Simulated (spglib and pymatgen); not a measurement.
**La3Pm: a form to analyse**

```yaml
crystal:
  lattice:
    - [-2.64047, 2.64047, 5.25512]
    - [2.64047, -2.64047, 5.25512]
    - [2.64047, 2.64047, -5.25512]
  atoms:
    - { symbol: La, position: [0.50000, 0.50000, 0.00000] }
    - { symbol: La, position: [0.75000, 0.25000, 0.50000] }
    - { symbol: La, position: [0.25000, 0.75000, 0.50000] }
    - { symbol: Pm, position: [0.00000, 0.00000, 0.00000] }
```

Problem. Convert this structure to an XYZ file.

Solution. 
```xyz
4
Lattice="-2.6405 2.6405 5.2551 2.6405 -2.6405 5.2551 2.6405 2.6405 -5.2551" Properties=species:S:1:pos:R:3 pbc="T T T"
La     0.0000     0.0000     5.2551
La     0.0000     2.6405     2.6276
La     2.6405     0.0000     2.6276
Pm     0.0000     0.0000     0.0000
```

Coordinates from mp-1185112 of the Materials Project (computed, not measured). Analysis: spglib and pymatgen, 0.01 Å.
